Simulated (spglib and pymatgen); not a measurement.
Simulated powder pattern, Cu Kα1, λ = 1.54056 Å (kinematic, ideal powder, no thermal factors, no anomalous dispersion; the 14 strongest lines at most, above 1 %, up to 2θ = 90°):

| 2θ (°) | I/Imax (%) |
|---|---|
| 24.04 | 42 |
| 34.26 | 46 |
| 38.45 | 41 |
| 42.29 | 100 |
| 49.23 | 6.4 |
| 55.51 | 9.1 |
| 64.14 | 7.8 |
| 66.87 | 48 |
| 72.17 | 11 |
| 77.33 | 5.4 |
| 82.38 | 13 |
| 84.88 | 6.6 |
| 87.37 | 12 |

Which structure gives this pattern?
A. TiAl3, I4/mmm (No. 139), a = b = 3.8222 Å, c = 8.5613 Å, α = β = γ = 90.00°
B. TiAl, P4/mmm (No. 123), a = b = 2.8108 Å, c = 4.0664 Å, α = β = γ = 90.00°
C. Ti3Sb, Pm-3n (No. 223), a = b = c = 5.2310 Å, α = β = γ = 90.00°
D. GaSb, F-43m (No. 216), a = b = c = 6.1372 Å, α = β = γ = 90.00°

C, Ti3Sb, Pm-3n (No. 223), a = b = c = 5.2310 Å, α = β = γ = 90.00°

Other candidates: TiAl3, DFT-relaxed, Materials Project mp-542915; GaSb, DFT-relaxed, Materials Project mp-1156; TiAl, DFT-relaxed, Materials Project mp-1953.

Coordinates from mp-1412 of the Materials Project (computed, not measured). Worked out with spglib and pymatgen to 0.01 Å.
